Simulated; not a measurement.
# Na on Pt(111): change of the work function, part 4 of 4

How does one ordered layer of Na (fcc site) change the work function of Pt(111), and what dipole does each adsorbate carry?

Plane-wave DFT, PBE, built-in PAW.

So far, work function, upper face (eV): step 2 (the clean slab) 5.70; step 3 (adsorbate added) 1.67; step 5 (the slab at 0.25 ML, atoms frozen) 1.67; step 6 (the substrate of the 0.25 ML cell alone) 5.71; step 7 (the adsorbate layer of the 0.25 ML cell alone) 2.88.

**9. A changed input**

This step: plane-wave DFT, PBE, built-in PAW.

System of this step: Na/Pt(111). The cell holds 17 atoms: 16 Pt and 1 Na. Its edges and angles: a = 5.544 Å, b = 5.544 Å, c = 27.643 Å, α = 90.0°, β = 90.0°, γ = 60.0°. Vacuum lies along c.

A run with a changed input: it repeats the earlier run at 0.25 ML with efield.dipole_correction from true to false and efield.amplitude to 0.05; its output block differs too.

Input file input.yaml:

```yaml
crystal:
  lattice:
    - [5.5437171645, 1.0e-10, 0.0]
    - [2.7718585822, 4.8009998959, 0.0]
    - [0.0, 0.0, 27.6430424182]
  atoms:
    - { symbol: Pt, position: [0.0, 0.0, 0.3255792132] }
    - { symbol: Pt, position: [0.1666666667, 0.1666666667, 0.4074520049] }
    - { symbol: Pt, position: [0.3333333333, 0.3333333333, 0.4909001095] }
    - { symbol: Pt, position: [0.0, 0.0, 0.5753886715] }
    - { symbol: Pt, position: [0.0, 0.5, 0.3255792132] }
    - { symbol: Pt, position: [0.1666666667, 0.6666666667, 0.4074520049] }
    - { symbol: Pt, position: [0.3333333333, 0.8333333333, 0.4909001095] }
    - { symbol: Pt, position: [0.0, 0.5, 0.5753886715] }
    - { symbol: Pt, position: [0.5, 0.0, 0.3255792132] }
    - { symbol: Pt, position: [0.6666666667, 0.1666666667, 0.4074520049] }
    - { symbol: Pt, position: [0.8333333333, 0.3333333333, 0.4909001095] }
    - { symbol: Pt, position: [0.5, 0.0, 0.5753886715] }
    - { symbol: Pt, position: [0.5, 0.5, 0.3255792132] }
    - { symbol: Pt, position: [0.6666666667, 0.6666666667, 0.4074520049] }
    - { symbol: Pt, position: [0.8333333333, 0.8333333333, 0.4909001095] }
    - { symbol: Pt, position: [0.5, 0.5, 0.5753886715] }
    - { symbol: Na, position: [0.1666666667, 0.1666666667, 0.6744207868] }
kpoints:
  mp_grid: { grid: [6, 6, 1] }
hamiltonian:
  xc: pbe
scf:
  occupations: { method: fermi_dirac, width: 0.1 }
  convergence: { dr2_threshold: 1.0e-08 }
efield:
  axis: 3
  dipole_correction: false
  ramp_position: 0.97
  ramp_width: 0.06
  amplitude: 0.05
relax:
  f_tol: 0.02
  max_steps: 60
  constraints: [{ sites: [0, 1, 4, 5, 8, 9, 12, 13] }]
output:
  bader: true
  dos: { projected: true, e_range: [-8, 4] }
  write_potential: true
  write_density: true
  volumetric_format: npy
```

On the command line:

```console
$ dft run input.yaml --threads 4 --pin off --max-ram 6144MiB --backend cpu --events-out ev --progress --plain --runs-dir out
```

Numbers of over 12 decimals in the logs are rounded to 6 here.

The program printed:

```text
[...]
Crystal: 17 atoms, lattice volume = 735.730 Å³
Basis set: ecut = 420 eV, 14397 PW (Γ), exchange–correlation on 80×80×384 points (8 copies of the dense FFT grid, shifted against one another)
Bands: 179, of which v1, the nominal top of the filled ones, is band 149 counted from 1 (148 counted from 0)
Symmetry: 6 space group operations
[...]
k-points: 7 of 36 (time reversal used)
[...]
SCF iter   1: F=—  HF=-201855.030005 eV  |F-HF|=—  |Δ(HF+E_count)|=         —  Δρ=4.17e-2  dr2=3.04e2  ethr=1.77e-3  p=0.536 e·Å  V_vac-E_F(+/−)=3.88/2.91 eV  ⟨swp⟩=7.3  Hψ=4998  notcnv=0  defer=52
[...]
SCF iter  13: F=-201851.656469 eV  HF=-201851.656469 eV  |F-HF|=3.38e-9  |Δ(HF+E_count)|=   2.15e-8  Δρ=4.19e-7  dr2=5.75e-9  ethr=3.37e-12  p=1.312 e·Å  V_vac-E_F(+/−)=3.74/3.21 eV  ⟨swp⟩=15.0  Hψ=9046  notcnv=0
SCF 1 converged in 13 iterations: F = -201851.656469 eV  dr2 = 5.75e-9
[...]
relax step   1: F+E_penalty+E_count = -201851.65646895 eV  Δ(F+E_penalty+E_count) = +0.000e0 eV  max|allowed force component| = 9.010e-1 eV/Å  Δτ_max = 0.0000 Å  (13 SCF iters, accepted)
[...]
SCF iter  12: F=-201851.788454 eV  HF=-201851.788454 eV  |F-HF|=9.31e-10  |Δ(HF+E_count)|=   6.52e-9  Δρ=3.01e-7  dr2=2.33e-9  ethr=2.58e-12  p=1.277 e·Å  V_vac-E_F(+/−)=3.82/3.26 eV  ⟨swp⟩=8.3  Hψ=7148  notcnv=0
SCF 2 converged in 12 iterations: F = -201851.788454 eV  dr2 = 2.33e-9
[...]
relax step   2: F+E_penalty+E_count = -201851.78845368 eV  Δ(F+E_penalty+E_count) = -1.320e-1 eV  max|allowed force component| = 6.314e-1 eV/Å  Δτ_max = 0.1384 Å  (12 SCF iters, accepted)
SCF iter   1: F=—  HF=-201851.853061 eV  |F-HF|=—  |Δ(HF+E_count)|=         —  Δρ=1.74e-3  dr2=1.69e-1  ethr=1.38e-3  p=1.277 e·Å  V_vac-E_F(+/−)=3.83/3.27 eV  ⟨swp⟩=4.1  Hψ=2365  notcnv=0  defer=71
[...]
SCF iter  11: F=-201851.857586 eV  HF=-201851.857586 eV  |F-HF|=2.27e-9  |Δ(HF+E_count)|=   1.60e-8  Δρ=4.63e-7  dr2=3.86e-9  ethr=3.37e-12  p=1.186 e·Å  V_vac-E_F(+/−)=4.01/3.41 eV  ⟨swp⟩=8.7  Hψ=7476  notcnv=0
SCF 3 converged in 11 iterations: F = -201851.857586 eV  dr2 = 3.86e-9
relax step   3: F+E_penalty+E_count = -201851.85758576 eV  Δ(F+E_penalty+E_count) = -6.913e-2 eV  max|allowed force component| = 7.418e-2 eV/Å  Δτ_max = 0.1983 Å  (11 SCF iters, accepted)
[...]
relax step   4: F+E_penalty+E_count = -201851.86008657 eV  Δ(F+E_penalty+E_count) = -2.501e-3 eV  max|allowed force component| = 2.077e-2 eV/Å  Δτ_max = 0.0233 Å  (10 SCF iters, accepted)
SCF iter   1: F=—  HF=-201851.859240 eV  |F-HF|=—  |Δ(HF+E_count)|=         —  Δρ=2.84e-4  dr2=4.55e-4  ethr=2.61e-6  p=1.187 e·Å  V_vac-E_F(+/−)=4.01/3.40 eV  ⟨swp⟩=2.3  Hψ=2186  notcnv=0  defer=29
[...]
SCF iter   8: F=-201851.860280 eV  HF=-201851.860280 eV  |F-HF|=3.67e-9  |Δ(HF+E_count)|=   1.15e-8  Δρ=4.28e-7  dr2=3.36e-9  ethr=3.37e-12  p=1.187 e·Å  V_vac-E_F(+/−)=4.01/3.40 eV  ⟨swp⟩=11.9  Hψ=7959  notcnv=0
SCF 5 converged in 8 iterations: F = -201851.860280 eV  dr2 = 3.36e-9
relax step   5: F+E_penalty+E_count = -201851.86027980 eV  Δ(F+E_penalty+E_count) = -1.932e-4 eV  max|allowed force component| = 9.995e-4 eV/Å  Δτ_max = 0.0048 Å  (8 SCF iters, accepted)
[...]
SCF converged after 8 iterations
Free energy (F): -201851.860280 eV
[...]
Internal energy: -201850.996747 eV  (E = F + TS)
E sigma→0 (E₀):  -201851.428513 eV
Entropy (-TS):   -0.863533 eV (-50.796 meV/atom)
Fermi energy:    5.320663 eV
Dipole field:    D = 0.291967 V/Å  (p = 1.187108 e·Å, saw-weighted)
Work function:   not extracted (applied field tilts the vacuum); planar V_es + V_field profile in the machine report
[...]
--- Forces (eV/Å), atoms counted from 1 ---
  atom   1  Pt     0.00326720     0.00188632    -0.49397220
  atom   2  Pt     0.00000000     0.00000000     0.53660622
  atom   3  Pt    -0.00018644    -0.00010764     0.00053439
  atom   4  Pt    -0.00032571    -0.00018805     0.00055374
  atom   5  Pt     0.00000000    -0.00377264    -0.49397220
  atom   6  Pt     0.03211457    -0.01854136     0.47371229
  atom   7  Pt    -0.00000000     0.00021529     0.00053439
  atom   8  Pt    -0.00000000     0.00037610     0.00055374
  atom   9  Pt    -0.00326720     0.00188632    -0.49397220
  atom  10  Pt    -0.00000000     0.03708271     0.47371229
  atom  11  Pt     0.00018644    -0.00010764     0.00053439
  atom  12  Pt     0.00032571    -0.00018805     0.00055374
  atom  13  Pt     0.00000000     0.00000000    -0.47782509
  atom  14  Pt    -0.03211457    -0.01854136     0.47371229
  atom  15  Pt     0.00000000     0.00000000    -0.00068099
  atom  16  Pt     0.00000000    -0.00000000    -0.00099948
  atom  17  Na     0.00000000     0.00000000     0.00045086
  max |Σ_I F_I| component: 3.62e-5 eV/Å
--- Band table (eV; the first three rows and the last of 7) ---
  k-point 0: bands = [... 145 lower, 5.6611, 5.6611, 5.9084, 5.9106, 5.9106, 5.9444, 5.9460, 5.9460, ... 26 higher]
  k-point 1: bands = [... 145 lower, 5.4290, 5.4326, 5.4386, 5.4614, 5.6054, 5.6431, 5.6431, 5.6755, ... 26 higher]
  k-point 2: bands = [... 145 lower, 4.9141, 4.9536, 5.2928, 5.3084, 5.3103, 5.3697, 5.6111, 5.6218, ... 26 higher]
  k-point 6: bands = [... 145 lower, 4.9013, 4.9265, 4.9509, 4.9565, 5.0054, 5.0438, 5.0623, 5.0723, ... 26 higher]
--- Relaxed structure (5 steps of the walk, 5 accepted, 0 SCFs on fresh bases) ---
  F+E_penalty+E_count = -201851.86027980 eV   max|allowed force component| = 9.995e-4 eV/Å
  atoms:
[...]
- { symbol: Pt, position: [0.166667, 0.166667, 0.407452] }
    - { symbol: Pt, position: [0.333636, 0.333636, 0.491480] }
    - { symbol: Pt, position: [-0.00161315, -0.00161315, 0.575952] }
    - { symbol: Pt, position: [2.7755575615628914e-17, 0.5, 0.325579] }
    - { symbol: Pt, position: [0.166667, 0.666667, 0.407452] }
    - { symbol: Pt, position: [0.333636, 0.832729, 0.491480] }
    - { symbol: Pt, position: [-0.00161315, 0.503226, 0.575952] }
    - { symbol: Pt, position: [0.500000, -1.7959490103280128e-17, 0.325579] }
    - { symbol: Pt, position: [0.666667, 0.166667, 0.407452] }
    - { symbol: Pt, position: [0.832729, 0.333636, 0.491480] }
    - { symbol: Pt, position: [0.503226, -0.00161315, 0.575952] }
    - { symbol: Pt, position: [0.500000, 0.5, 0.325579] }
    - { symbol: Pt, position: [0.666667, 0.666667, 0.407452] }
    - { symbol: Pt, position: [0.833333, 0.833333, 0.490565] }
    - { symbol: Pt, position: [0.500000, 0.5, 0.577969] }
    - { symbol: Na, position: [0.166667, 0.166667, 0.661836] }
--- Bader charges: 17 sites ---
  site symbol  charge [e]  shift [e]
     0     Pt     -0.0535     0.0000
     1     Pt      0.0469     0.0000
     2     Pt      0.0275     0.0000
     3     Pt     -0.2359     0.0000
     4     Pt     -0.0535     0.0000
     5     Pt      0.0459     0.0000
     6     Pt      0.0275     0.0000
     7     Pt     -0.2359     0.0000
     8     Pt     -0.0535     0.0000
     9     Pt      0.0459     0.0000
    10     Pt      0.0275     0.0000
    11     Pt     -0.2359     0.0000
    12     Pt     -0.0529     0.0000
    13     Pt      0.0459     0.0000
    14     Pt      0.0214     0.0000
    15     Pt     -0.1654     0.0000
    16     Na      0.7979     0.0001
  estimated error of the sums over rays = 4.1e-4 e
```

Elapsed: 3.4 min, on 4 threads of Arm Neoverse V1, shared host; peak memory 3.1 GiB.

| quantity | this run | earlier run | difference |
| --- | --- | --- | --- |
| dipole along the normal (e·Å) | 1.187 | 0.5868 | 0.60 |

The applied field differs between the two, so the dipoles differ in any case.

With the dipole correction off, the periodic images add a field of their own to the typed one.

These numbers are not those of the isolated slab.

**10. The same run with other settings**

System of this step: Pt(111). The cell holds 4 atoms: 4 Pt. Its edges and angles: a = 2.772 Å, b = 2.772 Å, c = 24.790 Å, α = 90.0°, β = 90.0°, γ = 60.0°. Vacuum lies along c.

Another changed input: it repeats the earlier run at 0 ML with efield.dipole_correction from true to false and efield.amplitude to 0.05.

input.yaml, the sections that differ from step 9:

```yaml
crystal:
  lattice:
    - [2.7718585823, 0.0, 0.0]
    - [1.3859292911, 2.4004999479, 0.0]
    - [0.0, 0.0, 24.7896391657]
  atoms:
    - { symbol: Pt, position: [0.0, 0.0, 0.3630549013] }
    - { symbol: Pt, position: [0.3333333333, 0.3333333333, 0.4543516338] }
    - { symbol: Pt, position: [0.6666666667, 0.6666666667, 0.5456483662] }
    - { symbol: Pt, position: [0.0, 0.0, 0.6369450987] }
kpoints:
  mp_grid: { grid: [12, 12, 1] }
relax:
  f_tol: 0.02
  max_steps: 60
  constraints: [{ sites: [0, 1] }]
output:
  write_potential: true
  write_density: true
  volumetric_format: npy
# hamiltonian, scf, efield: as in step 9
```

The program printed:

```text
[...]
Crystal: 4 atoms, lattice volume = 164.946 Å³
Basis set: ecut = 420 eV, 3263 PW (Γ), exchange–correlation on 40×40×360 points (8 copies of the dense FFT grid, shifted against one another)
Bands: 44, of which v1, the nominal top of the filled ones, is band 36 counted from 1 (35 counted from 0)
Symmetry: 6 space group operations
k-points: 19 of 144 (time reversal used)
[...]
SCF iter   1: F=—  HF=-50091.032956 eV  |F-HF|=—  |Δ(HF+E_count)|=         —  Δρ=1.15e-2  dr2=3.92e0  ethr=1.77e-3  p=-0.000 e·Å  V_vac-E_F(+/−)=5.77/4.64 eV  ⟨swp⟩=8.8  Hψ=3874  notcnv=0  defer=6
[...]
SCF iter  11: F=-50090.985930 eV  HF=-50090.985930 eV  |F-HF|=4.82e-9  |Δ(HF+E_count)|=   7.72e-9  Δρ=8.51e-7  dr2=3.52e-9  ethr=1.39e-11  p=0.030 e·Å  V_vac-E_F(+/−)=6.16/5.10 eV  ⟨swp⟩=10.4  Hψ=5977  notcnv=0
SCF 1 converged in 11 iterations: F = -50090.985930 eV  dr2 = 3.52e-9
[...]
relax step   1: F+E_penalty+E_count = -50090.98592989 eV  Δ(F+E_penalty+E_count) = +0.000e0 eV  max|allowed force component| = 4.871e-1 eV/Å  Δτ_max = 0.0000 Å  (11 SCF iters, accepted)
[...]
SCF iter  11: F=-50090.997177 eV  HF=-50090.997177 eV  |F-HF|=2.91e-10  |Δ(HF+E_count)|=   2.71e-8  Δρ=9.82e-7  dr2=7.47e-9  ethr=1.39e-11  p=0.027 e·Å  V_vac-E_F(+/−)=6.20/5.14 eV  ⟨swp⟩=10.0  Hψ=5865  notcnv=0
SCF 2 converged in 11 iterations: F = -50090.997177 eV  dr2 = 7.47e-9
[...]
relax step   2: F+E_penalty+E_count = -50090.99717691 eV  Δ(F+E_penalty+E_count) = -1.125e-2 eV  max|allowed force component| = 3.311e-1 eV/Å  Δτ_max = 0.1946 Å  (11 SCF iters, accepted)
SCF iter   1: F=—  HF=-50091.019088 eV  |F-HF|=—  |Δ(HF+E_count)|=         —  Δρ=6.35e-3  dr2=2.99e-1  ethr=1.41e-3  p=0.027 e·Å  V_vac-E_F(+/−)=6.17/5.11 eV  ⟨swp⟩=4.6  Hψ=2019  notcnv=0  defer=17
[...]
SCF iter  10: F=-50091.008241 eV  HF=-50091.008241 eV  |F-HF|=1.05e-8  |Δ(HF+E_count)|=   4.29e-8  Δρ=1.41e-6  dr2=7.77e-9  ethr=1.39e-11  p=0.029 e·Å  V_vac-E_F(+/−)=6.18/5.12 eV  ⟨swp⟩=10.5  Hψ=6049  notcnv=0
SCF 3 converged in 10 iterations: F = -50091.008241 eV  dr2 = 7.77e-9
relax step   3: F+E_penalty+E_count = -50091.00824067 eV  Δ(F+E_penalty+E_count) = -1.106e-2 eV  max|allowed force component| = 7.116e-2 eV/Å  Δτ_max = 0.0920 Å  (10 SCF iters, accepted)
SCF iter   1: F=—  HF=-50091.008873 eV  |F-HF|=—  |Δ(HF+E_count)|=         —  Δρ=8.76e-4  dr2=5.06e-3  ethr=8.19e-5  p=0.029 e·Å  V_vac-E_F(+/−)=6.19/5.13 eV  ⟨swp⟩=2.0  Hψ=1461  notcnv=0  defer=18
[...]
SCF iter   9: F=-50091.008658 eV  HF=-50091.008658 eV  |F-HF|=3.30e-9  |Δ(HF+E_count)|=   1.60e-8  Δρ=5.60e-7  dr2=8.20e-10  ethr=1.39e-11  p=0.029 e·Å  V_vac-E_F(+/−)=6.19/5.12 eV  ⟨swp⟩=10.1  Hψ=5815  notcnv=0
SCF 4 converged in 9 iterations: F = -50091.008658 eV  dr2 = 8.20e-10
relax step   4: F+E_penalty+E_count = -50091.00865791 eV  Δ(F+E_penalty+E_count) = -4.172e-4 eV  max|allowed force component| = 3.362e-4 eV/Å  Δτ_max = 0.0131 Å  (9 SCF iters, accepted)
[...]
SCF converged after 9 iterations
Free energy (F): -50091.008658 eV
[...]
Internal energy: -50090.790764 eV  (E = F + TS)
E sigma→0 (E₀):  -50090.899711 eV
Entropy (-TS):   -0.217894 eV (-54.473 meV/atom)
Fermi energy:    4.902819 eV
Dipole field:    D = 0.031687 V/Å  (p = 0.028885 e·Å, saw-weighted)
Work function:   not extracted (applied field tilts the vacuum); planar V_es + V_field profile in the machine report
[...]
--- Forces (eV/Å), atoms counted from 1 ---
  atom   1  Pt    -0.00000000    -0.00000000    -0.48146186
  atom   2  Pt     0.00000000    -0.00000000     0.48124634
  atom   3  Pt    -0.00000000     0.00000000     0.00033617
  atom   4  Pt     0.00000000     0.00000000    -0.00012835
  max |Σ_I F_I| component: 7.70e-6 eV/Å
--- Band table (eV; the first three rows and the last of 19) ---
  k-point 0: bands = [... 32 lower, 3.3744, 3.7316, 3.7316, 4.4561, 4.4561, 4.4698, 4.8759, 4.8759, ... 4 higher]
  k-point 1: bands = [... 32 lower, 3.2587, 3.5713, 3.7391, 3.8528, 4.2391, 4.4500, 4.8863, 5.4145, ... 4 higher]
  k-point 2: bands = [... 32 lower, 3.0486, 3.1563, 3.5003, 3.7153, 4.4274, 4.6046, 4.9088, 6.3656, ... 4 higher]
  k-point 18: bands = [... 32 lower, 4.2560, 4.5948, 4.6109, 4.6239, 9.8534, 9.8844, 9.8928, 10.6282, ... 4 higher]
--- Relaxed structure (4 steps of the walk, 4 accepted, 0 SCFs on fresh bases) ---
  F+E_penalty+E_count = -50091.00865791 eV   max|allowed force component| = 3.362e-4 eV/Å
  atoms:
    - { symbol: Pt, position: [0.0, 0.0, 0.363055] }
    - { symbol: Pt, position: [0.333333, 0.333333, 0.454352] }
    - { symbol: Pt, position: [0.666667, 0.666667, 0.547406] }
    - { symbol: Pt, position: [1.782959202456357e-18, -8.91479601228181e-19, 0.641610] }
```

It took 17 s on 4 threads; peak memory 0.48 GiB.

| quantity | this run | earlier run | difference |
| --- | --- | --- | --- |
| dipole along the normal (e·Å) | 0.02888 | -0.001156 | 0.030 |

The applied field differs between the two, so the dipoles differ in any case.

With the dipole correction off, the periodic images add a field of their own to the typed one.

These numbers are not those of the isolated slab.

**11. Summary of results**

```yaml
work_function_of_the_clean_face: 5.70 eV
work_function_at_0p25_ml: 1.67 eV
dipole_per_adsorbate_at_0p25_ml_positive_end_outwards: 2.84 D
step_of_the_potential_from_the_moved_charge_at_0p25_ml_upper_less_lower_side_atoms_held: -4.03 eV
```

What this shows: Na lowers the work function of Pt(111) at the lowest coverage, by 4.04 eV: the adsorbate layer has its positive end outwards. One coverage alone was completed, so no trend follows. The slab has 4 layers, at the tabulated experimental lattice constant, one starting site was run, and quantum-size effects of a slab this thin can reach one or two tenths of an eV.

[Logs are printed without paths, hosts, clocks, repeated set-up lines and the standing remarks that a program may print on its own settings, such as how far it seeks lower states.]

[Hosts, paths, dates, database ids (printed as entryN), source tags and the programs' standing remarks are cut or masked in the printed files.]

[Maps of the electrostatic potential energy from the program leave out the sawtooth potential of an applied field or a dipole correction, so their vacuum need not be flat; planar profiles and work functions include it.]
